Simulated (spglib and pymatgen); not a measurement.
## Co2P2H4PbO10 in P2₁/m

```cif
data_H8Co4O20P4Pb2
_chemical_formula_sum 'Co4 H8 P4 Pb2 O20'
_space_group_name_H-M_alt 'P21/m'
_space_group_IT_number 11
_space_group_name_Hall '-P 2yb'
_cell_length_a 7.57391
_cell_length_b 6.37900
_cell_length_c 9.04286
_cell_angle_alpha 90.000
_cell_angle_beta 114.391
_cell_angle_gamma 90.000
loop_
_atom_site_label
_atom_site_type_symbol
_atom_site_symmetry_multiplicity
_atom_site_Wyckoff_symbol
_atom_site_fract_x
_atom_site_fract_y
_atom_site_fract_z
_atom_site_occupancy
Co1 Co 2 a 0.00000 0.00000 0.00000 1
Co2 Co 2 c 0.00000 0.00000 0.50000 1
H1 H 2 e 0.57850 0.25000 0.37610 1
H2 H 2 e 0.18870 0.75000 0.39530 1
H3 H 2 e 0.25010 0.25000 0.96360 1
H4 H 2 e 0.05050 0.25000 0.78340 1
P1 P 2 e 0.26870 0.25000 0.32240 1
P2 P 2 e 0.71060 0.25000 0.16190 1
Pb1 Pb 2 e 0.50980 0.75000 0.23290 1
O1 O 2 e 0.17570 0.25000 0.44590 1
O2 O 2 e 0.49910 0.25000 0.43910 1
O3 O 4 f 0.22960 0.04720 0.22130 1
O4 O 2 e 0.49630 0.25000 0.03500 1
O5 O 2 e 0.83970 0.25000 0.06350 1
O6 O 4 f 0.74880 0.05310 0.27420 1
O7 O 2 e 0.05810 0.75000 0.39130 1
O8 O 2 e 0.10500 0.25000 0.91190 1
```

Question: How many optical modes are there at Γ, of which symmetry, and which show in IR and Raman spectra?

Answer: Point group 2/m, 38 atoms in the primitive cell, 114 modes. Γ = 32Ag + 19Bg + 25Au + 38Bu. Acoustic: Au + 2Bu. IR active: 24Au + 36Bu. Raman active: 32Ag + 19Bg. Silent: none. (Labels as in phonopy's character tables, standard setting.)

The structure is the DFT-relaxed one (GGA, GGA+U or r2SCAN) of Materials Project entry mp-1201187. Analysis: spglib and pymatgen, 0.01 Å.
